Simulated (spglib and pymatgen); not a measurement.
Space group P-42₁m (No. 113); a = b = 7.674 Å, c = 4.957 Å, α = β = γ = 90.00°

```
atom  site  symmetry       x       y       z
----  ----  --------  ------  ------  ------
Pr      4e       ..m  0.3401  0.1599  0.5040
Be      4e       ..m  0.6328  0.1328  0.0395
Ge      2a      -4..  0.0000  0.0000  0.0000
O       8f         1  0.0775  0.1737  0.7974
O       2c      2.mm  0.5000  0.0000  0.1703
O       4e       ..m  0.1414  0.3586  0.2805
```

Question: Which reflections appear in the electron diffraction pattern down [211]?

Answer: one of each Friedel pair, out to 0.79 1/Å (kinematic intensities, thin crystal, no double diffraction; above 0.5 % of the strongest):

```
hkl      g (1/Å)  d (Å)  I (%)
-------  -------  -----  -----
0 1 -1     0.240  4.164    1.6
1 -1 -1    0.273  3.660    100
1 -2 0     0.291  3.432     63
1 0 -2     0.424  2.358     15
1 -3 1     0.459  2.179     18
0 2 -2     0.480  2.082    4.7
2 -3 -1    0.511  1.956    5.5
2 -2 -2    0.547  1.830     34
2 -4 0     0.583  1.716     58
1 1 -3     0.633  1.581     20
2 -1 -3    0.672  1.489     62
1 -4 2     0.672  1.488     18
0 3 -3     0.721  1.388    6.9
2 -5 1     0.730  1.369     69
3 -4 -2    0.766  1.305    2.1
3 -5 -1    0.786  1.272    0.7
```

Coordinates from mp-14415 of the Materials Project (computed, not measured). Worked out with spglib and pymatgen to 0.01 Å.
